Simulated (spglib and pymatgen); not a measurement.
# Gd2CBr structure problem

Space group P6₃/mmc (No. 194); a = b = 3.7359 Å, c = 14.2721 Å, α = β = 90.00°, γ = 120.00°

```csv
atom,site,symmetry,x,y,z
Gd,4f,3m.,0.3333,0.6667,0.0901
C,2a,-3m.,0.0000,0.0000,0.0000
Br,2d,-6m2,0.6667,0.3333,0.2500
```

Question: Compute the powder pattern for Cu Kα radiation (λ = 1.54184 Å).

Answer: Simulated powder pattern, Cu Kα, λ = 1.54184 Å (kinematic, ideal powder, no thermal factors, no anomalous dispersion; the 30 strongest lines at most, above 1 %, up to 2θ = 90°):

```
2θ (°)  d (Å)  I/Imax (%)          hkl
------  -----  ----------  -----------
12.40   7.136         5.6       (0002)
24.96   3.568         3.2       (0004)
27.57   3.235          25   (1 0 -1 0)
28.28   3.155         7.0   (1 0 -1 1)
33.50   2.675         100   (1 0 -1 3)
37.53   2.397         3.0   (1 0 -1 4)
37.82   2.379          15       (0006)
47.44   1.916          13   (1 0 -1 6)
48.75   1.868          25   (1 1 -2 0)
53.09   1.725         3.8   (1 0 -1 7)
55.53   1.655         2.5   (1 1 -2 4)
56.92   1.618         3.4   (2 0 -2 0)
57.32   1.607         1.0   (2 0 -2 1)
60.44   1.532          18   (2 0 -2 3)
63.30   1.469          19   (1 1 -2 6)
65.56   1.424          13   (1 0 -1 9)
70.38   1.338         4.0   (2 0 -2 6)
74.94   1.267         1.4   (2 0 -2 7)
78.16   1.223         2.7   (2 1 -3 0)
80.81   1.189         1.5   (0 0 0 12)
81.22   1.184          16   (2 1 -3 3)
85.65   1.134         2.0  (1 1 -2 10)
85.81   1.132         6.3   (2 0 -2 9)
87.35   1.116         1.7  (1 0 -1 12)
```

The structure is the DFT-relaxed one (GGA, GGA+U or r2SCAN) of Materials Project entry mp-28522. Analysis: spglib and pymatgen, 0.01 Å.
